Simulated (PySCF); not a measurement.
Gas-phase reaction: 3 GeH₄ + GeCl₂ ⇌ 2 Cl + 4 GeH₃

Method: PySCF energies plus ideal-gas RRHO corrections (1 bar). † marks an energy on the PBE0/def2-TZVP geometry and frequencies; other levels use their own. CCSD(T) freezes the core. Open shells (unrestricted): Cl (multiplicity 2), GeH₃ (multiplicity 2); the rest are closed-shell singlets. Spin-orbit splitting is ignored; it lowers the true energy and changes the entropy of Cl. Ge: all electrons, no relativistic terms. GeH₃: computed as isolated molecules; such fragments, hydroxides, amides, oligomers or adducts are transient or little studied in the gas. CCSD(T) isn't extrapolated to the basis-set limit.

PBE0/def2-TZVP gives ΔH°(298 K) = 1024 kJ.

Q: What do PBE0/def2-QZVP†, r2SCAN/def2-TZVP†, CCSD(T)/def2-SVP† give?

A: PBE0/def2-QZVP†: 1021 kJ; r2SCAN/def2-TZVP†: 1019 kJ; CCSD(T)/def2-SVP†: 954 kJ. For scale, ΔH°(298 K) is 1024 kJ at this level, 1054 kJ at ωB97M-V/def2-TZVP†, and runs from 717 to 1237 kJ over the 20 levels computed († marks an energy on the PBE0/def2-TZVP geometry).
